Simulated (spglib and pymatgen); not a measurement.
```cif
data_F12K4Mn2Na2
_chemical_formula_sum 'K4 Na2 Mn2 F12'
_space_group_name_H-M_alt 'I4/mmm'
_space_group_IT_number 139
_space_group_name_Hall '-I 4 2'
_cell_length_a 5.87983
_cell_length_b 5.87983
_cell_length_c 8.72938
_cell_angle_alpha 90.000
_cell_angle_beta 90.000
_cell_angle_gamma 90.000
loop_
_atom_site_label
_atom_site_type_symbol
_atom_site_symmetry_multiplicity
_atom_site_Wyckoff_symbol
_atom_site_fract_x
_atom_site_fract_y
_atom_site_fract_z
_atom_site_occupancy
K1 K 4 d 0.00000 0.50000 0.25000 1
Na1 Na 2 b 0.00000 0.00000 0.50000 1
Mn1 Mn 2 a 0.00000 0.00000 0.00000 1
F1 F 8 h 0.22910 0.22910 0.00000 1
F2 F 4 e 0.00000 0.00000 0.24157 1
```

Question: How many optical modes are there at Γ, of which symmetry, and which show in IR and Raman spectra?

Answer: Point group 4/mmm, 10 atoms in the primitive cell, 30 modes. Γ = 2A1g + A2g + 2B1g + B2g + 3Eg + 5A2u + B1u + 6Eu. Acoustic: A2u + Eu. IR active: 4A2u + 5Eu. Raman active: 2A1g + 2B1g + B2g + 3Eg. Silent: A2g + B1u. (Labels as in phonopy's character tables, standard setting.)

Structure: Materials Project mp-1079339, relaxed with DFT. Analysis: spglib and pymatgen, 0.01 Å.
